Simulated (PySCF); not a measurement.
Gas-phase reaction: 4 BH₃ + 3 N₂ = 4 HBNH + 2 NH₂

Energies from PySCF, thermal terms from the rigid-rotor harmonic-oscillator model, ideal gas at 1 bar. † marks an energy on the PBE0/def2-TZVP geometry and frequencies; other levels use their own. MP2 and CCSD(T) freeze the core. 6-31G* has spherical d functions here. Open shells (unrestricted): NH₂ (multiplicity 2); the rest are closed-shell singlets. B3LYP is the form with VWN-RPA correlation. HBNH: computed as isolated molecules; such fragments, hydroxides, amides, oligomers or adducts are transient or little studied in the gas. MP2 isn't extrapolated to the basis-set limit. CCSD(T) isn't extrapolated to the basis-set limit.

| level | ΔH°(298 K), kJ |
|---|---|
| B3LYP/6-31G* | (withheld) |
| BLYP/def2-TZVP† | 135 |
| CCSD(T)/def2-SVP† | (withheld) |
| M06-2X/def2-TZVP† | (withheld) |
| MP2/def2-SVP† | 217 |
| ωB97X-V/def2-TZVP† | 204 |

Problem. What belongs in the gaps?

Solution. 
- B3LYP/6-31G*, ΔH°(298 K), kJ: 225
- CCSD(T)/def2-SVP†, ΔH°(298 K), kJ: 215
- M06-2X/def2-TZVP†, ΔH°(298 K), kJ: 172
